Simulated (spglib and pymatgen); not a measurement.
```cif
data_Cu2Er6S14Si2
_chemical_formula_sum 'Er6 Si2 Cu2 S14'
_space_group_name_H-M_alt 'P63'
_space_group_IT_number 173
_space_group_name_Hall 'P 6c'
_cell_length_a 9.76887
_cell_length_b 9.76887
_cell_length_c 5.67963
_cell_angle_alpha 90.000
_cell_angle_beta 90.000
_cell_angle_gamma 120.000
loop_
_atom_site_label
_atom_site_type_symbol
_atom_site_symmetry_multiplicity
_atom_site_Wyckoff_symbol
_atom_site_fract_x
_atom_site_fract_y
_atom_site_fract_z
_atom_site_occupancy
Er1 Er 6 c 0.35766 0.22650 0.24454 1
Si1 Si 2 b 0.33333 0.66667 0.33365 1
Cu1 Cu 2 a 0.00000 0.00000 0.19263 1
S1 S 6 c 0.10489 0.58143 0.48398 1
S2 S 6 c 0.09746 0.25897 0.21030 1
S3 S 2 b 0.66667 0.33333 0.46383 1
```

### Question
List the strongest reflections for Cu Kα radiation (λ = 1.54184 Å).

### Answer
Simulated powder pattern, Cu Kα, λ = 1.54184 Å (kinematic, ideal powder, no thermal factors, no anomalous dispersion; the 30 strongest lines at most, above 1 %, up to 2θ = 90°):

```json
[
 {"2θ (°)": "10.46", "d (Å)": "8.460", "I/Imax (%)": "22", "hkl": "(1 0 -1 0)"},
 {"2θ (°)": "18.82", "d (Å)": "4.716", "I/Imax (%)": "32", "hkl": "(1 0 -1 1)"},
 {"2θ (°)": "21.00", "d (Å)": "4.230", "I/Imax (%)": "17", "hkl": "(2 0 -2 0)"},
 {"2θ (°)": "24.03", "d (Å)": "3.703", "I/Imax (%)": "33", "hkl": "(1 1 -2 1)"},
 {"2θ (°)": "26.27", "d (Å)": "3.393", "I/Imax (%)": "100", "hkl": "(2 0 -2 1)"},
 {"2θ (°)": "27.90", "d (Å)": "3.198", "I/Imax (%)": "35", "hkl": "(1 2 -3 0)+(2 1 -3 0)"},
 {"2θ (°)": "31.50", "d (Å)": "2.840", "I/Imax (%)": "28", "hkl": "(0002)"},
 {"2θ (°)": "33.28", "d (Å)": "2.692", "I/Imax (%)": "19", "hkl": "(1 0 -1 2)"},
 {"2θ (°)": "35.54", "d (Å)": "2.526", "I/Imax (%)": "17", "hkl": "(3 0 -3 1)"},
 {"2θ (°)": "36.60", "d (Å)": "2.455", "I/Imax (%)": "8.8", "hkl": "(1 1 -2 2)"},
 {"2θ (°)": "36.80", "d (Å)": "2.442", "I/Imax (%)": "43", "hkl": "(2 2 -4 0)"},
 {"2θ (°)": "38.17", "d (Å)": "2.358", "I/Imax (%)": "20", "hkl": "(2 0 -2 2)"},
 {"2θ (°)": "38.36", "d (Å)": "2.346", "I/Imax (%)": "40", "hkl": "(1 3 -4 0)+(3 1 -4 0)"},
 {"2θ (°)": "41.65", "d (Å)": "2.169", "I/Imax (%)": "41", "hkl": "(3 1 -4 1)+(1 3 -4 1)"},
 {"2θ (°)": "42.58", "d (Å)": "2.123", "I/Imax (%)": "44", "hkl": "(1 2 -3 2)+(2 1 -3 2)"},
 {"2θ (°)": "45.78", "d (Å)": "1.982", "I/Imax (%)": "8.2", "hkl": "(4 0 -4 1)"},
 {"2θ (°)": "49.21", "d (Å)": "1.852", "I/Imax (%)": "24", "hkl": "(2 2 -4 2)"},
 {"2θ (°)": "49.64", "d (Å)": "1.837", "I/Imax (%)": "11", "hkl": "(3 2 -5 1)+(2 3 -5 1)"},
 {"2θ (°)": "50.45", "d (Å)": "1.809", "I/Imax (%)": "24", "hkl": "(1 3 -4 2)+(3 1 -4 2)"},
 {"2θ (°)": "52.09", "d (Å)": "1.756", "I/Imax (%)": "25", "hkl": "(1 4 -5 1)+(4 1 -5 1)"},
 {"2θ (°)": "52.99", "d (Å)": "1.728", "I/Imax (%)": "17", "hkl": "(2 0 -2 3)"},
 {"2θ (°)": "59.02", "d (Å)": "1.565", "I/Imax (%)": "13", "hkl": "(3 3 -6 1)"},
 {"2θ (°)": "60.98", "d (Å)": "1.519", "I/Imax (%)": "11", "hkl": "(5 1 -6 0)+(1 5 -6 0)"},
 {"2θ (°)": "63.10", "d (Å)": "1.473", "I/Imax (%)": "13", "hkl": "(3 1 -4 3)+(1 3 -4 3)"},
 {"2θ (°)": "70.26", "d (Å)": "1.340", "I/Imax (%)": "20", "hkl": "(5 1 -6 2)+(1 5 -6 2)"},
 {"2θ (°)": "71.36", "d (Å)": "1.322", "I/Imax (%)": "9.4", "hkl": "(1 4 -5 3)+(4 1 -5 3)"},
 {"2θ (°)": "75.58", "d (Å)": "1.258", "I/Imax (%)": "12", "hkl": "(1 6 -7 1)+(6 1 -7 1)"},
 {"2θ (°)": "76.22", "d (Å)": "1.249", "I/Imax (%)": "8.2", "hkl": "(3 4 -7 2)+(4 3 -7 2)"},
 {"2θ (°)": "78.78", "d (Å)": "1.215", "I/Imax (%)": "9.1", "hkl": "(1 3 -4 4)+(3 1 -4 4)"},
 {"2θ (°)": "81.41", "d (Å)": "1.182", "I/Imax (%)": "8.4", "hkl": "(5 3 -8 1)+(7 0 -7 1)"}
]
```

Structure: Materials Project mp-558980, relaxed with DFT. Analysis: spglib and pymatgen, 0.01 Å.
